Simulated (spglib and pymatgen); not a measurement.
Space group Fd-3m, origin choice 1 (No. 227); a = b = c = 11.006 Å, α = β = γ = 90.00°

| atom | site | symmetry | x | y | z |
|---|---|---|---|---|---|
| Tm | 16d | .-3m | 0.6250 | 0.6250 | 0.6250 |
| Mg | 8a | -43m | 0.0000 | 0.0000 | 0.0000 |
| S | 32e | .3m | 0.3805 | 0.3805 | 0.3805 |

Problem. How many optical modes are there at Γ, of which symmetry, and which show in IR and Raman spectra?

Solution. Point group m-3m, 14 atoms in the primitive cell, 42 modes. Γ = A1g + Eg + T1g + 3T2g + 2A2u + 2Eu + 5T1u + 2T2u. Acoustic: T1u. IR active: 4T1u. Raman active: A1g + Eg + 3T2g. Silent: T1g + 2A2u + 2Eu + 2T2u. (Labels as in phonopy's character tables, standard setting.)

Structure: Materials Project mp-1232279, relaxed with DFT. (spglib and pymatgen; tolerance 0.01 Å.)
